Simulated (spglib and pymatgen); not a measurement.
## Be(BC)2: a form to analyse

Here is the system:

```xyz
20
Lattice="5.4340 0.0000 0.0000 0.0000 6.1330 0.0000 0.0000 0.0000 4.7015" Properties=species:S:1:pos:R:3 pbc="T T T"
Be     2.7170     4.8861     0.8633
Be     2.7170     1.2470     0.8633
Be     0.0000     4.3135     3.8382
Be     0.0000     1.8195     3.8382
B      0.0000     3.0665     2.2499
B      2.7170     0.0000     2.4516
B      4.0664     3.0665     4.6628
B      1.3676     3.0665     4.6628
B      1.3494     0.0000     0.0387
B      4.0846     0.0000     0.0387
B      0.0000     0.0000     2.3474
B      2.7170     3.0665     2.3541
C      1.3956     0.0000     1.5977
C      4.0384     0.0000     1.5977
C      4.1125     3.0665     3.1038
C      1.3214     3.0665     3.1038
C      2.7170     3.0665     0.7804
C      0.0000     0.0000     3.9211
C      2.7170     0.0000     4.0213
C      0.0000     3.0665     0.6802
```

Task: Reduce this cell to its standard setting and name the space group.

Result: Orthorhombic, point group mmm, Pearson symbol oP20; the primitive cell holds 20 atoms. Sites, in one of the equivalent choices of origin:

Space group Pmmn, origin choice 1 (No. 59); a = 5.434 Å, b = 6.133 Å, c = 4.702 Å, α = β = γ = 90.00°

```json
[
 {"atom": "Be", "site": "4e", "symmetry": "m..", "x": "0.5000", "y": "0.2033", "z": "0.1836"},
 {"atom": "B", "site": "2b", "symmetry": "mm2", "x": "0.0000", "y": "0.5000", "z": "0.4786"},
 {"atom": "B", "site": "4f", "symmetry": ".m.", "x": "0.2483", "y": "0.0000", "z": "0.0082"},
 {"atom": "B", "site": "2a", "symmetry": "mm2", "x": "0.0000", "y": "0.0000", "z": "0.4993"},
 {"atom": "C", "site": "4f", "symmetry": ".m.", "x": "0.2568", "y": "0.0000", "z": "0.3398"},
 {"atom": "C", "site": "2a", "symmetry": "mm2", "x": "0.0000", "y": "0.0000", "z": "0.8340"},
 {"atom": "C", "site": "2b", "symmetry": "mm2", "x": "0.0000", "y": "0.5000", "z": "0.1447"}
]
```

Structure: Materials Project mp-569299, relaxed with DFT. Worked out with spglib and pymatgen to 0.01 Å.
